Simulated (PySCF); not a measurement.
Mo(NH)(F)2(Cl)2 (Cl2F2HMoN), SMILES [F][Mo]([Cl])([Cl])(=[NH])[F], multiplicity 1. Atoms are numbered in the order given.

```xyz
7

Mo     0.0000     0.0000     0.1257
N      0.0000     0.0000     1.8218
H      0.0000     0.0000     2.8480
F      1.8194     0.0000    -0.2986
F     -1.8194     0.0000    -0.2986
Cl     0.0000     2.2406    -0.4561
Cl     0.0000    -2.2406    -0.4561
```
Charge 0, spin multiplicity 1.

Coordinates come from a PBE-D3(BJ)/def2-SVP optimisation. The spin state was assumed, not searched. The def2 effective core potentials stand for the cores of Mo; spin–orbit coupling is left out.

Calculation: PBE-D3(BJ)/def2-SVP run with PySCF.

Frequencies are harmonic and unscaled.

Q: Give all harmonic wavenumbers and intensities. (An estimate is asked for; the answer gives what the named calculation found.)

A: 
```
mode  ν (cm⁻¹)  IR (km/mol)    moving atoms (share of kinetic energy)
----  --------  -----------  ----------------------------------------
1           75          0.0                           Cl 61 %, F 33 %
2          159          0.8                  Cl 61 %, Mo 20 %, F 18 %
3          209         33.0            F 46 %, N 34 %, Cl 10 %, H 8 %
4          224          3.5                  F 52 %, Mo 29 %, Cl 12 %
5          236          0.4  F 36 %, N 24 %, H 15 %, Mo 13 %, Cl 13 %
6          265          0.0                           F 74 %, Cl 26 %
7          270         15.0                    N 37 %, H 31 %, F 25 %
8          338          4.2                                   Cl 93 %
9          394        101.5                          Cl 59 %, Mo 39 %
10         441        102.3                            H 64 %, N 32 %
11         534        164.7                            H 72 %, N 25 %
12         630          9.0                                    F 96 %
13         687        187.4                           F 72 %, Mo 28 %
14        1051         62.3                           N 78 %, Mo 15 %
15        3540        344.1                                    H 92 %
```
